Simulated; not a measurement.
Output of a run (abridged):

```
WARN dft: RAYON_NUM_THREADS=1 ignored (pool sized by the plan → 1); use --threads N
Pseudopotentials: kind: paw
Pseudopotential: Sn, paw, valence charge 14
Pseudopotential: O, paw, valence charge 6
Crystal: 6 atoms, lattice volume = 229.318 Å³
Basis set: ecut = 420 eV, 4407 PW (Γ), exchange–correlation on 48×48×288 points (8 copies of the dense FFT grid, shifted against one another)
Bands: 36, of which v1, the nominal top of the filled ones, is band 30 counted from 1 (29 counted from 0)
Symmetry: 1 space group operations
Space group: P1 (ITA 1), of the structure as read, at distance tolerance 6.1e-5 Å
k-points: 20 of 36 (time reversal used)
Initial density: superposition of atomic densities (neutral atoms: chi_scale 0, normalization atom), corrected by the library's trained network
Initial wavefunctions: pseudopotential atomic-orbital guess
Eigensolver: davidson
Functional: x = pbe(κ = 0.804, μ = 0.2195149727645171), c = pbe(β = 0.06672455060314922)
SCF iter   1: F=—  HF=-19769.283302 eV  |F-HF|=—  |Δ(HF+E_count)|=         —  Δρ=8.12e-3  dr2=5.92e-1  ethr=1.77e-3  p=0.227 e·Å  D=1.79e-1 V/Å  ΔV_dip=-3.72 eV  dr2_dipole=1.68e-1  V_vac-E_F(+/−)=3.67/7.39 eV  ⟨swp⟩=9.3  Hψ=3510  notcnv=0
all-band conjugate gradients solve this SCF's bands
efield: sawtooth ramp at fractional position 0.9500 (placed from the atoms, in the widest stretch of the axis that holds none …
preconditioner: auto → LDOS
SCF iter   2: F=—  HF=-19769.247990 eV  |F-HF|=—  |Δ(HF+E_count)|=   3.53e-2  S|Δr|=    0.00e0  Δρ=3.49e-3  dr2=3.74e-2  ethr=9.87e-4  p=0.223 e·Å  D=1.76e-1 V/Å  ΔV_dip=-3.66 eV  dr2_dipole=5.60e-4  V_vac-E_F(+/−)=3.57/7.23 eV  ⟨swp⟩=2.0  Hψ=959  [...]
SCF iter   3: F=—  HF=-19769.248962 eV  |F-HF|=—  |Δ(HF+E_count)|=   9.72e-4  S|Δr|=    0.00e0  Δρ=1.65e-3  dr2=2.07e-2  ethr=6.23e-5  p=0.220 e·Å  D=1.73e-1 V/Å  ΔV_dip=-3.61 eV  dr2_dipole=2.53e-3  V_vac-E_F(+/−)=3.64/7.24 eV  ⟨swp⟩=2.5  Hψ=1314  [...]
SCF iter   4: F=—  HF=-19769.248448 eV  |F-HF|=—  |Δ(HF+E_count)|=   5.14e-4  S|Δr|=    0.00e0  Δρ=1.12e-3  dr2=5.24e-3  ethr=3.45e-5  p=0.219 e·Å  D=1.73e-1 V/Å  ΔV_dip=-3.60 eV  dr2_dipole=9.71e-4  V_vac-E_F(+/−)=3.61/7.21 eV  ⟨swp⟩=2.4  Hψ=1282  [...]
SCF iter   5: F=—  HF=-19769.248123 eV  |F-HF|=—  |Δ(HF+E_count)|=   3.25e-4  S|Δr|=    0.00e0  Δρ=3.27e-4  dr2=5.14e-4  ethr=8.73e-6  p=0.218 e·Å  D=1.72e-1 V/Å  ΔV_dip=-3.58 eV  dr2_dipole=1.04e-7  V_vac-E_F(+/−)=3.62/7.20 eV  ⟨swp⟩=1.6  Hψ=717  [...]
SCF iter   6: F=—  HF=-19769.248140 eV  |F-HF|=—  |Δ(HF+E_count)|=   1.67e-5  S|Δr|=    0.00e0  Δρ=1.12e-4  dr2=4.42e-5  ethr=8.57e-7  p=0.218 e·Å  D=1.72e-1 V/Å  ΔV_dip=-3.58 eV  dr2_dipole=6.19e-6  V_vac-E_F(+/−)=3.62/7.20 eV  ⟨swp⟩=2.1  Hψ=961  [...]
SCF iter   7: F=—  HF=-19769.248236 eV  |F-HF|=—  |Δ(HF+E_count)|=   9.60e-5  S|Δr|=    0.00e0  Δρ=3.22e-5  dr2=2.89e-6  ethr=7.36e-8  p=0.218 e·Å  D=1.72e-1 V/Å  ΔV_dip=-3.58 eV  dr2_dipole=3.74e-7  V_vac-E_F(+/−)=3.62/7.19 eV  ⟨swp⟩=2.2  Hψ=1285  [...]
SCF iter   8: F=—  HF=-19769.248237 eV  |F-HF|=—  |Δ(HF+E_count)|=   1.60e-6  S|Δr|=    0.00e0  Δρ=1.43e-5  dr2=7.18e-7  ethr=4.82e-9  p=0.218 e·Å  D=1.72e-1 V/Å  ΔV_dip=-3.58 eV  dr2_dipole=2.29e-8  V_vac-E_F(+/−)=3.62/7.19 eV  ⟨swp⟩=2.0  Hψ=1236  [...]
SCF iter   9: F=-19769.248238 eV  HF=-19769.248238 eV  |F-HF|=2.05e-7  |Δ(HF+E_count)|=   4.06e-7  S|Δr|=    0.00e0  Δρ=5.09e-6  dr2=6.08e-8  ethr=1.67e-10  p=0.218 e·Å  D=1.72e-1 V/Å  ΔV_dip=-3.58 eV  dr2_dipole=9.03e-12  V_vac-E_F(+/−)=3.62/7.19 [...]
SCF 1 converged in 9 iterations: F = -19769.248238 eV  dr2 = 6.08e-8
SCF converged after 9 iterations
Stability not checked (fill_not_monotonic)
Free energy (F): -19769.248238 eV
Harris-Foulkes:  -19769.248238 eV  (|F-HF|=2.05e-7)
Internal energy: -19769.244866 eV  (E = F + TS)
E sigma→0 (E₀):  -19769.247114 eV
Entropy (-TS):   -0.003372 eV (-0.562 meV/atom)
Fermi energy:    1.617097 eV
Dipole field:    D = 0.171871 V/Å  (p = 0.217810 e·Å, saw-weighted, corrected)
Work function:   Φ+ = 3.6169 eV   Φ− = 7.1936 eV
Levels:          The Fermi level and band energies are counted from a zero that moves with the ramp; work functions are not
--- Per-component energies (eV) ---
  E_band       = -792.116073
  E_kinetic    = 1083.701284
  E_local      = -41337.033313  (includes V_loc(G=0)·N_el)
  E_nonlocal   = 48.434659
  E_hartree    = 20577.760557
  E_xc         = -1368.841642
  E_vxc        = -569.958261  (∫ρ·V_xc dr)
  E_paw        = -12881.270094  (= ΣΔE_a)
  E_vpaw       = -1170.016774  (= ΣTr[D̂ρ^β])
  E_aug_tail   = 0.006997  (compensation charges beyond the density's cutoff)
  E_efield     = 0.018718  (sawtooth field / dipole correction)
  E_vefield    = -2.771626  (∫n·V_field dr)
  E_ewald      = 14107.977969
  E_smearing   = -0.003372  (= −TS)
  E_closure    = -0.000000  (closes the sum)
  Σ components = -19769.248238   (vs F -19769.248238, Δ=0.00e0)
--- Forces (eV/Å), atoms counted from 1 ---
  atom   1  Sn    -0.67518351     0.10792644     0.05183654
  atom   2  Sn     0.64320662    -0.06355117    -3.58797646
  atom   3  Sn     0.99121997    -0.26226574     1.86305945
  atom   4  O      0.65760403     0.52785406     1.94662666
  atom   5  O     -0.66500583     2.27393588     0.85951693
  atom   6  O     -0.95189628    -2.58394693    -1.13309868
  max |Σ_I F_I| component: 5.50e-5 eV/Å
--- Band table (eV; the first three rows and the last of 20) ---
  k-point 0: bands = ["-21.1437", "-20.7770", "-20.5678", "-20.5430", "-20.4956", "-20.4634", "-20.4525", "-20.4388", "-20.4327", "-20.4307", "-20.4176", "-20.4077", "-20.3851", "-20.3272", "-20.2896", "-18.1980", "-18.1638", "-15.7003", "-7.7047", [...]
  k-point 1: bands = ["-21.1862", "-20.7953", "-20.5574", "-20.5488", "-20.4982", "-20.4653", "-20.4550", "-20.4426", "-20.4256", "-20.4150", "-20.4086", "-20.3978", "-20.3742", "-20.3248", "-20.2895", "-18.2830", "-17.7880", "-15.6057", "-7.4591", [...]
  k-point 2: bands = ["-21.2777", "-20.8350", "-20.5600", "-20.5330", "-20.5009", "-20.4893", "-20.4634", "-20.4456", "-20.4099", "-20.3979", "-20.3793", "-20.3721", "-20.3456", "-20.3060", "-20.2810", "-18.1460", "-17.3240", "-15.4095", "-7.4952", [...]
  k-point 19: bands = ["-21.3015", "-20.8926", "-20.5537", "-20.5298", "-20.5053", "-20.4943", "-20.4567", "-20.4394", "-20.4187", "-20.3751", "-20.3694", "-20.3549", "-20.3361", "-20.3186", "-20.2618", "-17.8483", "-17.3100", "-15.3483", "-7.4344", [...]
```

The structure:

```xyz
6
Lattice="3.5671 0.0000 0.0000 -1.7836 3.0892 0.0000 0.0000 0.0000 20.8100" Properties=species:S:1:pos:R:3 pbc="T T T"
Sn     2.5676     0.0000    11.0860
Sn     2.2833     2.2236     8.3620
Sn     0.4998     0.8656    13.8100
O      1.7440     0.0000     7.0000
O     -0.8720     1.5103    12.4480
O      0.9116     1.5789     9.7240
```

**Question.** Reconstruct the input of this run.

**Answer.** Other spellings and defaults could give the same log, and not every line can be read from it. The input that was run (DFT, PBE, plane waves, default PAW files):

Input for the program:
```yaml
# SnO
crystal:
  lattice:
    - [3.567117, 0.000000, 0.000000]
    - [-1.783558, 3.089214, 0.000000]
    - [0.000000, 0.000000, 20.810000]
  atoms:
    - { symbol: Sn, position: [0.719800, 0.000000, 0.532725] }
    - { symbol: Sn, position: [1.000000, 0.719800, 0.401826] }
    - { symbol: Sn, position: [0.280200, 0.280200, 0.663623] }
    - { symbol: O, position: [0.488900, 0.000000, 0.336377] }
    - { symbol: O, position: [0.000000, 0.488900, 0.598174] }
    - { symbol: O, position: [0.511100, 0.511100, 0.467275] }
basis:
  ecutwfc: 420.0
kpoints:
  mp_grid:
    grid: [6, 6, 1]
hamiltonian:
  xc: pbe
  pseudopotentials:
    kind: paw
efield:
  axis: 3
  dipole_correction: true
scf:
  occupations:
    method: cold
    width: 0.136
output:
  forces: true
  eigenvalues: true
```

The starting cell was generated: these elements placed on a structure prototype, without a prior relaxation; it need not be a known phase or ordering of this composition. The slab is cut from that crystal, and its faces are unrelaxed. Spin polarisation is off, though cut faces can carry moments; the slab shows no gap. Forces in this geometry exceed 1 eV/Å.

The program is a code for electronic structure.
